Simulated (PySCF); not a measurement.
C2HO3, SMILES OC(=O)[C]=O, multiplicity 2. Atoms are numbered in the order given.

```xyz
6

O      0.0762     2.0815     0.0000
C      0.0509     0.9175     0.0000
C     -0.1083    -0.4861     0.0000
O     -1.2139    -1.0020     0.0000
O      1.0738    -1.1421     0.0000
H      0.8554    -2.0871     0.0000
```
Charge 0, spin multiplicity 2.

Geometry optimised at ωB97X-D3(BJ)/def2-SVP. The geometry has at least one imaginary mode, so it is a saddle point at that level. The isomer is the one that the SMILES or the coordinates give; other isomers of the formula were not compared. Other conformers were not sampled.

All values below come from r2SCAN/def2-TZVP in PySCF.

Atomic charges (e):

| atom | Löwdin | meta-Löwdin | Mulliken spin |
|---|---|---|---|
| O1 | 0.27 | (withheld) | 0.25 |
| C2 | -0.09 | 0.33 | 0.37 |
| C3 | -0.60 | 0.41 | 0.11 |
| O4 | 0.11 | (withheld) | 0.23 |
| O5 | 0.10 | (withheld) | 0.04 |
| H6 | 0.20 | 0.37 | 0.00 |

Problem. Complete the blanks. (Estimate from the structure and the level; the computed values follow.)

Solution. 
- O1, meta-Löwdin: -0.20
- O4, meta-Löwdin: -0.44
- O5, meta-Löwdin: -0.47

Problem. Give the Mayer and Wiberg (Löwdin basis) orders of the bonds. (The exact figures need the calculation; the answer reports its results.)

Solution. 
```
bond   Mayer  Wiberg
-----  -----  ------
O1–C2   2.23    2.97
C2–C3   1.28    1.48
C3–O4   1.83    2.54
C3–O5   1.15    1.74
O5–H6   0.85    0.96
```
